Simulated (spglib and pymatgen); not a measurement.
Space group P6₃/mmc (No. 194); a = 10.786 Å, b = 10.786 Å, c = 8.706 Å, α = 90.00°, β = 90.00°, γ = 120.00°

```json
[
 {"atom": "K", "site": "2d", "symmetry": "-6m2", "x": "0.6667", "y": "0.3333", "z": "0.2500"},
 {"atom": "Cs", "site": "6h", "symmetry": "mm2", "x": "0.1695", "y": "0.3391", "z": "0.2500"}
]
```

The cell is strained by -3 % along [001]; perpendicular directions and fractional coordinates are kept.

### Question
Which space group has the crystal after this change?

### Answer
Hexagonal, point group 6/mmm (order 24, from 24), Pearson symbol hP8. Sites in one of the equivalent settings:

Space group P6₃/mmc (No. 194); a = b = 10.786 Å, c = 8.445 Å, α = β = 90.00°, γ = 120.00°

```
atom  site  symmetry       x       y       z
----  ----  --------  ------  ------  ------
K       2d      -6m2  0.6667  0.3333  0.2500
Cs      6h       mm2  0.1695  0.3391  0.2500
```

The structure is the DFT-relaxed one (GGA, GGA+U or r2SCAN) of Materials Project entry mp-1183940. Worked out with spglib and pymatgen to 0.01 Å.
